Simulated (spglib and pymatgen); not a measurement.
This cell was written in a non-standard basis with a shifted origin.

```
Ni3Sb4(OF)6
1.0
    9.18015    -9.63973     2.80890
    7.58910    -2.99153     0.87270
    3.79337     0.12607     6.00611
F Ni O Sb
6 3 6 4
Direct
  0.05991   0.97467   0.91358
  0.55991   0.47467   0.41358
  0.05991   0.22467   0.41358
  0.80991   0.47467   0.16358
  0.55991   0.22467   0.91358
  0.80991   0.97467   0.16358
  0.80991   0.22467   0.16358
  0.80991   0.72467   0.16358
  0.30991   0.72467   0.66358
  0.05795   0.47663   0.91553
  0.05795   0.72858   0.41162
  0.56186   0.72076   0.91553
  0.30991   0.47663   0.66358
  0.56186   0.97272   0.41162
  0.30991   0.97272   0.66358
  0.98607   0.54851   0.66358
  0.63375   0.57699   0.66358
  0.30991   0.54851   0.33974
  0.30991   0.22467   0.98742
```

Question: Determine the space group and list the independent atoms.

Answer: Cubic, point group -43m, Pearson symbol cI38; the primitive cell holds 19 atoms. Sites, in one of the equivalent choices of origin:

Space group I-43m (No. 217); a = 8.204 Å, b = 8.204 Å, c = 8.204 Å, α = 90.00°, β = 90.00°, γ = 90.00°

```
atom  site  symmetry       x       y       z
----  ----  --------  ------  ------  ------
Ni      6b     -42.m  0.0000  0.0000  0.5000
Sb      8c       .3m  0.3381  0.3381  0.3381
O      12e      2.mm  0.0000  0.0000  0.2520
F      12d      -4..  0.0000  0.2500  0.5000
```

Coordinates from mp-1105117 of the Materials Project (computed, not measured). (spglib and pymatgen; tolerance 0.01 Å.)
